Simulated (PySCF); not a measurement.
SMILES OB(O)[SiH](Cl)Cl (H3BCl2O2Si) at its CAM-B3LYP/def2-SVP optimised geometry (Å):

```
9

Si    -0.6378    -1.1957     0.0387
Cl    -1.3031    -1.5116     1.9760
Cl    -2.2661    -1.0184    -1.2189
B      0.4893     0.4901     0.0000
O      1.8482     0.4901     0.0000
O     -0.1643     1.6681     0.0000
H      0.0923    -2.4275    -0.3611
H      2.2661    -0.3772    -0.0043
H      0.4359     2.4275     0.0088
```

Method: CAM-B3LYP/def2-TZVP (PySCF). Cells within 0.4 Å of a nucleus heavier than hydrogen are left out (blank, or x).

Map of the log10 of the electron density (e/bohr³), floored at −4 on the plane z = 0.0 Å:

```
|0000000000000000000000000000000|
|0000000000000000000000000000000|
|0000000000000001110000000000000|
|0000000000001122222100000000000|
|0000000000012334443210000000000|
|0000000001223455554321000000000|
|0000000001345567776432100000000|
|0000000012356788886532211000000|
|0000000013457899986543332100000|
|00000000134679xx986544443210000|
|00000000234679xx986666654321000|
|0000000123457899877778776432000|
|0000011222356788887899986532100|
|0001122333345677xx88xxx87542100|
|0012233444445677xx88xxx87542100|
|0012344455556677877889987542000|
|0123445555566777776678887532000|
|0123455666667777766567776431000|
|012345666667xx97765555665421000|
|012345666678xxx7665444443210000|
|0123455666679x97665433322100000|
|0123345556667777765432111000000|
|0012334455566777765431100000000|
|0011233344456677765431000000000|
|0001122333445667765321000000000|
|0000011222334556554321000000000|
|0000000111223444443210000000000|
|0000000000112333332100000000000|
|0000000000001122221000000000000|
|0000000000000011100000000000000|
|0000000000000000000000000000000|
```
Scale: ten equal steps from -4.00 (start of '0') to -0.066 (end of '9'), in the order '0123456789'; x runs from -4.50 to 4.50, y from -4.50 (bottom) to 4.50 (top).
